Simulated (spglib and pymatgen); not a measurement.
Simulated powder pattern, Co Kα, λ = 1.79026 Å (kinematic, ideal powder, no thermal factors, no anomalous dispersion; the 14 strongest lines at most, above 1 %, up to 2θ = 90°):

```tsv
2θ (°)	I/Imax (%)
14.67	17
29.58	13
39.29	19
40.02	16
42.15	8.1
45.03	20
45.52	100
55.23	5.0
61.27	16
71.23	19
78.96	4.8
83.46	16
88.37	18
88.71	15
```

### Question
Which structure gives this pattern?
A) Ti2InC, P6₃/mmc (No. 194), a = b = 3.1356 Å, c = 14.1305 Å, α = β = 90.00°, γ = 120.00°
B) Ti5InS8, C2/m (No. 12), a = 17.7576 Å, b = 3.4314 Å, c = 8.9135 Å, α = γ = 90.00°, β = 104.46°
C) TiIN, Pmmn, origin choice 1 (No. 59), a = 3.5305 Å, b = 3.9516 Å, c = 9.3059 Å, α = β = γ = 90.00°
D) Ti2InN, P6₃/mmc (No. 194), a = b = 3.0744 Å, c = 14.0244 Å, α = β = 90.00°, γ = 120.00°

### Answer
D, Ti2InN, P6₃/mmc (No. 194), a = b = 3.0744 Å, c = 14.0244 Å, α = β = 90.00°, γ = 120.00°

Other candidates: Ti2InC, DFT-relaxed, Materials Project mp-20315; Ti5InS8, DFT-relaxed, Materials Project mp-1094043; TiIN, DFT-relaxed, Materials Project mp-27848.

Structure: Materials Project mp-1025517, relaxed with DFT. (spglib and pymatgen; tolerance 0.01 Å.)
